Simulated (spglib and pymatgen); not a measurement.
## NaTiO₂: one structure

Space group R-3m, hexagonal axes (No. 166); a = 3.013 Å, b = 3.013 Å, c = 16.197 Å, α = 90.00°, β = 90.00°, γ = 120.00°

```csv
atom,site,symmetry,x,y,z
Na,3a,-3m,0.0000,0.0000,0.0000
Ti,3b,-3m,0.0000,0.0000,0.5000
O,6c,3m,0.0000,0.0000,0.2362
```

List the strongest reflections for neutron radiation (λ = 1.5401 Å).

Simulated powder pattern, neutron, λ = 1.5401 Å (kinematic, ideal powder, no thermal factors, coherent scattering alone; the 30 strongest lines at most, above 1 %, up to 2θ = 90°):

```json
[
 {"2θ (°)": "16.40", "d (Å)": "5.399", "I/Imax (%)": "20", "hkl": "(0003)"},
 {"2θ (°)": "33.15", "d (Å)": "2.700", "I/Imax (%)": "30", "hkl": "(0006)"},
 {"2θ (°)": "34.78", "d (Å)": "2.576", "I/Imax (%)": "55", "hkl": "(1 0 -1 1)"},
 {"2θ (°)": "36.12", "d (Å)": "2.484", "I/Imax (%)": "99", "hkl": "(0 1 -1 2)"},
 {"2θ (°)": "41.10", "d (Å)": "2.193", "I/Imax (%)": "76", "hkl": "(1 0 -1 4)"},
 {"2θ (°)": "44.53", "d (Å)": "2.032", "I/Imax (%)": "77", "hkl": "(0 1 -1 5)"},
 {"2θ (°)": "50.67", "d (Å)": "1.800", "I/Imax (%)": "33", "hkl": "(0009)"},
 {"2θ (°)": "57.55", "d (Å)": "1.600", "I/Imax (%)": "29", "hkl": "(0 1 -1 8)"},
 {"2θ (°)": "61.48", "d (Å)": "1.507", "I/Imax (%)": "44", "hkl": "(1 1 -2 0)"},
 {"2θ (°)": "64.10", "d (Å)": "1.451", "I/Imax (%)": "10.0", "hkl": "(1 1 -2 3)"},
 {"2θ (°)": "68.05", "d (Å)": "1.376", "I/Imax (%)": "15", "hkl": "(1 0 -1 10)"},
 {"2θ (°)": "69.57", "d (Å)": "1.350", "I/Imax (%)": "3.3", "hkl": "(0 0 0 12)"},
 {"2θ (°)": "71.65", "d (Å)": "1.316", "I/Imax (%)": "50", "hkl": "(1 1 -2 6)"},
 {"2θ (°)": "72.61", "d (Å)": "1.301", "I/Imax (%)": "16", "hkl": "(0 2 -2 1)"},
 {"2θ (°)": "73.43", "d (Å)": "1.288", "I/Imax (%)": "31", "hkl": "(2 0 -2 2)"},
 {"2θ (°)": "73.81", "d (Å)": "1.282", "I/Imax (%)": "1.4", "hkl": "(0 1 -1 11)"},
 {"2θ (°)": "76.64", "d (Å)": "1.242", "I/Imax (%)": "29", "hkl": "(0 2 -2 4)"},
 {"2θ (°)": "79.03", "d (Å)": "1.210", "I/Imax (%)": "33", "hkl": "(2 0 -2 5)"},
 {"2θ (°)": "83.61", "d (Å)": "1.155", "I/Imax (%)": "100", "hkl": "(1 1 -2 9)"},
 {"2θ (°)": "86.45", "d (Å)": "1.124", "I/Imax (%)": "64", "hkl": "(1 0 -1 13)"},
 {"2θ (°)": "89.20", "d (Å)": "1.097", "I/Imax (%)": "17", "hkl": "(2 0 -2 8)"}
]
```

Coordinates from mp-7002 of the Materials Project (computed, not measured). Analysis: spglib and pymatgen, 0.01 Å.
